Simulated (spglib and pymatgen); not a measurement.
# NbCoO4 in C2/m

```cif
data_Co4Nb4O16
_chemical_formula_sum 'Nb4 Co4 O16'
_space_group_name_H-M_alt 'C2/m'
_space_group_IT_number 12
_space_group_name_Hall '-C 2y'
_cell_length_a 12.25773
_cell_length_b 3.84059
_cell_length_c 6.55160
_cell_angle_alpha 90.000
_cell_angle_beta 107.883
_cell_angle_gamma 90.000
loop_
_atom_site_label
_atom_site_type_symbol
_atom_site_symmetry_multiplicity
_atom_site_Wyckoff_symbol
_atom_site_fract_x
_atom_site_fract_y
_atom_site_fract_z
_atom_site_occupancy
Nb1 Nb 4 i 0.10478 0.00000 0.23802 1
Co1 Co 4 i 0.29592 0.50000 0.17190 1
O1 O 4 i 0.05702 0.00000 0.86378 1
O2 O 4 i 0.26279 0.00000 0.13726 1
O3 O 4 i 0.14163 0.00000 0.52762 1
O4 O 4 i 0.14407 0.50000 0.20163 1
```

**Question.** How many optical modes are there at Γ, of which symmetry, and which show in IR and Raman spectra?

**Answer.** Point group 2/m, 12 atoms in the primitive cell, 36 modes. Γ = 12Ag + 6Bg + 6Au + 12Bu. Acoustic: Au + 2Bu. IR active: 5Au + 10Bu. Raman active: 12Ag + 6Bg. Silent: none. (Labels as in phonopy's character tables, standard setting.)

**Question.** State what symmetry allows for the dielectric, piezoelectric and elastic tensors.

**Answer.** 
- Point group = 2/m
- Centre of inversion = yes
- Chiral (Sohncke) group = no
- Spontaneous polarisation = forbidden
- Dielectric tensor = 4 independent; non-zero ε11, ε22, ε33, ε13
- Piezoelectric tensor = all zero
- Elastic tensor = 13 independent; non-zero C11, C12, C13, C15, C22, C23, C25, C33, C35, C44, C46, C55, C66

(Cartesian frame: b along y, a along x; Voigt indices.)

The structure is the DFT-relaxed one (GGA, GGA+U or r2SCAN) of Materials Project entry mp-31518. By spglib and pymatgen, symprec 0.01 Å.
